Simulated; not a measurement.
## Relaxation of the atoms of Sr3Mn (P1, 4 atoms in the cell) at several settings

```yaml
crystal:
  lattice:
    - [5.36876, 0.00000, 0.00000]
    - [0.00000, 5.36876, 0.00000]
    - [0.00000, 0.00000, 5.36876]
  atoms:
    - { symbol: Sr, position: [0.99570, 0.51577, 0.51884] }
    - { symbol: Sr, position: [0.52076, 0.47112, 0.00212] }
    - { symbol: Sr, position: [0.47411, 0.02337, 0.48943] }
    - { symbol: Mn, position: [0.00943, 0.98975, 0.98961], spin: 4.0 }
```
(The spins are starting values, not results.)

Base: PBE. Its settings: kpoints.mp_grid.grid = 4 4 4; hamiltonian.xc = pbe; hamiltonian.pseudopotentials = {kind: paw} (the program's default PAW files); magnetization.spin_polarized = true; scf.occupations.method = methfessel_paxton; scf.occupations.width = 0.02 Ry. Starting volume 38.69 Å³ per atom.

Each line gives the change from the base single point and the result:

- relax: default → atoms: pressure 1.36 GPa; largest force (vector length) 0.009 eV/Å; relaxation steps 4; free energy against the base single point -29.1 meV/atom.
- atoms moved at random; relax: default → atoms; relax.f_tol: default → 0.1 eV/Å: pressure 1.36 GPa; largest force (vector length) 0.010 eV/Å; relaxation steps 3; free energy against the base single point -29.1 meV/atom.
- atoms moved at random; relax: default → atoms; relax.f_tol: default → 0.03 eV/Å: pressure 1.36 GPa; largest force (vector length) 0.010 eV/Å; relaxation steps 4; free energy against the base single point -29.1 meV/atom.

The starting cell was generated: these elements placed on a structure prototype, without a prior relaxation; it need not be a known phase or ordering of this composition. Its atoms were displaced at random. With one magnetic atom in the cell only a parallel order is possible. The program's pressure includes its estimate of the finite-basis (Pulay) stress.

Keys are those of the program.
